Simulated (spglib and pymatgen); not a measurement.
Film: NdAlPt, Pnma (No. 62), a = 7.1897 Å, b = 4.4777 Å, c = 7.7991 Å, α = β = γ = 90.00°.

Substrate: CaF2, Fm-3m (No. 225), a = b = c = 5.5160 Å, α = β = γ = 90.00°; face (111).

Question: How well do low-index faces of NdAlPt match CaF2 (111)? Give a small common cell within about 3 % in length and 1 % in angle.

Answer: One answer among several that fit: lattice matching after Zur and McGill, cells up to 250 Å², about 3 % in length and 1 % in angle, strain as put on the film; geometry alone, chemistry at the interface ignored.

```csv
film face,film meshes,substrate meshes,area (Å²),side 1 (Å),side 2 (Å),angle (°),strain 1 (%),strain 2 (%)
(100),3,8,105.4,7.80,13.51,90.0,+0.0,+0.6
(010),none,–,–,–,–,–,–,–
(001),6,15,197.6,11.70,17.00,83.4,+1.9,+0.4
(110),none,–,–,–,–,–,–,–
```

CaF2: Coordinates from mp-2741 of the Materials Project (computed, not measured).

Structure: Materials Project mp-568130, relaxed with DFT. Analysis: spglib and pymatgen, 0.01 Å.
